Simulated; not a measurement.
System: GeH (chair-type functionalised monolayer).

The cell holds 4 atoms: 2 Ge and 2 H. Cell: a = 3.966 Å, b = 3.966 Å, c = 30.800 Å, α = 90.0°, β = 90.0°, γ = 120.0°. It derives from Ge1H1. Vacuum lies along c.

```
Ge H
1.0
     3.96562    0.00000    0.00000
    -1.98281    3.43433    0.00000
     0.00000    0.00000   30.80000
Ge H
2 2
Direct
  0.33333 0.66667 0.51186
  0.66667 0.33333 0.48814
  0.33333 0.66667 0.56188
  0.66667 0.33333 0.43812
```

The structure was relaxed with LDA. The runs that relaxed it are not among those shown.

Gaps computed with an electronic-structure code without a self-energy: LDA 1.25 eV, LDA+SOC 1.15 eV and PBE0 2.80 eV.

Estimate the G0W0@LDA gap with 6×6×1 mesh, 1098 empty bands, screening to 110 eV, PAW set soft_1 files.

About 2.39 eV: on its mesh the run moves the gap from 1.25 eV by +1.15 eV. Among the scalar-relativistic levels given, PBE0 is nearest (+0.41 eV). Spin-orbit coupling is not in that value; its −0.10 eV at the LDA level would bring it to about 2.29 eV. Bands and cutoff are finite, so the gap is not at the basis limit. The miss can reach some tenths of an eV and take either sign; the mesh is an error of its own. The mesh in the plane is coarse for a sheet; gap and any exciton binding can still move on denser ones. The many-body steps are scalar-relativistic: spin-orbit coupling is not in them.

Measured cost of this study's runs, whether or not they are used above (GeH, 4 atoms, k-mesh 6×6×1, cutoff 420 eV), all on 1 × NVIDIA H100 80GB HBM3 (shared by up to 6 runs) with 2 threads of AMD EPYC 7R13 (Zen 3), shared host:

| run | level | empty bands | screening cutoff | frequencies | wall time |
| --- | --- | --- | --- | --- | --- |
| SCF and bands | LDA | – | – | – | 6.8 s |
| G0W0 | LDA | 1098 | 110 eV | contour deformation | 38 s |
| SCF and bands | LDA, spin-orbit | – | – | – | 7.5 s |
| SCF and bands | PBE0 | – | – | – | 11 s |

[Paths, hosts, dates, memory and timing lines, banners, echoed tables and standing remarks are left out of the program output.]

[Logs are printed without paths, hosts, clocks, repeated set-up lines and the standing remarks that a program may print on its own settings, such as how far it seeks lower states.]

[Runs of the session that timed out or met a known fault of the program may be left out.]

[Cells called generated may have been cut or substituted from an entry of the Crystallography Open Database or the Materials Project.]

[Hosts, paths, dates, database ids (printed as entryN), source tags and the programs' standing remarks are cut or masked in the printed files.]
